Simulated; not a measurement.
F3Gd (SMILES [F][Gd]([F])[F]), multiplicity 8, at a GFN2-xTB geometry (such geometries of metal compounds can be far from the true shape) (core potentials on Gd). Base run: R2SCAN/def2-SVP run with an electronic-structure code.

Input for the program:
Input for the program:
```yaml
crystal:
  periodic: [false, false, false]
  atoms:
    - {symbol: Gd, position_ang: [0.16090987, -0.19183516, -0.35220894]}
    - {symbol: F, position_ang: [-1.72584718, -0.05273151, 0.73507864]}
    - {symbol: F, position_ang: [-0.65338502, 1.74166647, 0.24770069]}
    - {symbol: F, position_ang: [1.23498424, -0.32477386, 1.52181756]}
basis:
  gaussian:
    orbitals: def2-SVP
hamiltonian:
  xc: r2scan
magnetization: {spin_polarized: true, initial_magnetization: 7}
```

Variants of this job, named by their change:

| change | ΔE vs base (mEh) | outcome |
|---|---|---|
| base | 0.000 | converged |
| accuracy = high | 0.004 | converged |
| point_charge = charge:1.0 position_ang:1.1411, -0.7142, 5.1094 | -30.036 | converged |
| fitting.mean_field = def2-universal-JKFIT | -0.067 | converged |
| final_grid = 4, 8, 17 | -0.724 | converged |
| lower_state_search = off | 0.000 | converged |
| point_charge = charge:-1.0 position_ang:3.9907, 0.5263, -1.8769 | -41.955 | converged |
| lower_state_search = full | 0.000 | converged |
| fitting.mean_field = cc-pVTZ-JKFIT | - | input refused |
| final_grid = 14, 28, 59 | 0.000 | converged |
| final_grid = 6, 12, 29 | -0.747 | converged |

- fitting.mean_field = cc-pVTZ-JKFIT: ended with `Error: cc-pvtz-jkfit.bse: the basis set cc-pVTZ-JKFIT has no functions for Gd`
